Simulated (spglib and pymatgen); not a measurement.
## Dy$_{2}$Al$_{6}$Si$_{4}$Au in R-3m

Space group R-3m, hexagonal axes (No. 166); a = b = 4.208 Å, c = 50.344 Å, α = β = 90.00°, γ = 120.00°

```tsv
atom	site	symmetry	x	y	z
Dy	6c	3m	0.0000	0.0000	0.4345
Al	6c	3m	0.0000	0.0000	0.1855
Al	6c	3m	0.0000	0.0000	0.0523
Al	6c	3m	0.0000	0.0000	0.3169
Si	6c	3m	0.0000	0.0000	0.2657
Si	6c	3m	0.0000	0.0000	0.1351
Au	3a	-3m	0.0000	0.0000	0.0000
```

Task: Decompose the zone-centre vibrations into irreducible representations and say which are IR or Raman active.

Result: Point group -3m, 13 atoms in the primitive cell, 39 modes. Γ = 6A1g + 6Eg + 7A2u + 7Eu. Acoustic: A2u + Eu. IR active: 6A2u + 6Eu. Raman active: 6A1g + 6Eg. Silent: none. (Labels as in phonopy's character tables, standard setting.)

The structure is the DFT-relaxed one (GGA, GGA+U or r2SCAN) of Materials Project entry mp-11631. Worked out with spglib and pymatgen to 0.01 Å.
